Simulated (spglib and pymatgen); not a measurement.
Space group I4/mcm (No. 140); a = 8.210 Å, b = 8.210 Å, c = 7.834 Å, α = 90.00°, β = 90.00°, γ = 90.00°

```csv
atom,site,symmetry,x,y,z
Sr,4a,422,0.0000,0.0000,0.2500
Cu,16l,..m,0.3644,0.1356,0.1610
Sn,8h,m.2m,0.1606,0.3394,0.0000
```

Q: Generate every atomic position in the conventional cell.

A: 28 atoms, in fractional coordinates:

| atom | x | y | z |
|---|---|---|---|
| Sr | 0.0000 | 0.0000 | 0.2500 |
| Sr | 0.0000 | 0.0000 | 0.7500 |
| Sr | 0.5000 | 0.5000 | 0.2500 |
| Sr | 0.5000 | 0.5000 | 0.7500 |
| Cu | 0.1356 | 0.3644 | 0.3390 |
| Cu | 0.1356 | 0.3644 | 0.6610 |
| Cu | 0.1356 | 0.6356 | 0.1610 |
| Cu | 0.1356 | 0.6356 | 0.8390 |
| Cu | 0.3644 | 0.1356 | 0.1610 |
| Cu | 0.3644 | 0.1356 | 0.8390 |
| Cu | 0.3644 | 0.8644 | 0.3390 |
| Cu | 0.3644 | 0.8644 | 0.6610 |
| Cu | 0.6356 | 0.1356 | 0.3390 |
| Cu | 0.6356 | 0.1356 | 0.6610 |
| Cu | 0.6356 | 0.8644 | 0.1610 |
| Cu | 0.6356 | 0.8644 | 0.8390 |
| Cu | 0.8644 | 0.3644 | 0.1610 |
| Cu | 0.8644 | 0.3644 | 0.8390 |
| Cu | 0.8644 | 0.6356 | 0.3390 |
| Cu | 0.8644 | 0.6356 | 0.6610 |
| Sn | 0.1606 | 0.3394 | 0.0000 |
| Sn | 0.1606 | 0.6606 | 0.5000 |
| Sn | 0.3394 | 0.1606 | 0.5000 |
| Sn | 0.3394 | 0.8394 | 0.0000 |
| Sn | 0.6606 | 0.1606 | 0.0000 |
| Sn | 0.6606 | 0.8394 | 0.5000 |
| Sn | 0.8394 | 0.3394 | 0.5000 |
| Sn | 0.8394 | 0.6606 | 0.0000 |

Structure: Materials Project mp-1104488, relaxed with DFT. Analysis: spglib and pymatgen, 0.01 Å.
